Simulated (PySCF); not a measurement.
Constitutional and geometric isomers with formula C2H5B. Gas-phase values, no solvent. One relaxed conformer stands for each flexible species; it need not be the lowest. Strings in code marks are SMILES.

The S1 excitation (TDA) from two functionals at the same geometries (PBE0-D4/def2-TZVP), both in PySCF: PBE-D3(BJ)/def2-TZVP and PBE0-D4/def2-TZVP. Excitations are Tamm–Dancoff values on a coarser integration grid. The basis has no diffuse functions, so Rydberg states are missing or too high.

```csv
species,PBE0-D4/def2-TZVP (eV)
`B1CC1`,4.17
`[H]/B=C/C`,2.97
`C(B)=C`,5.30
`C=BC`,3.53
```

**Question.** What does PBE-D3(BJ)/def2-TZVP give for each?

**Answer.** 
- `B1CC1`: 3.98
- `[H]/B=C/C`: 2.89
- `C(B)=C`: 4.74
- `C=BC`: 3.44
Over these rows, drawn at random from the members with no instability flagged (it was tested for open shells, ions and some series alone), PBE minus PBE0-D4: mean -0.23 eV, from -0.56 eV to -0.08 eV.
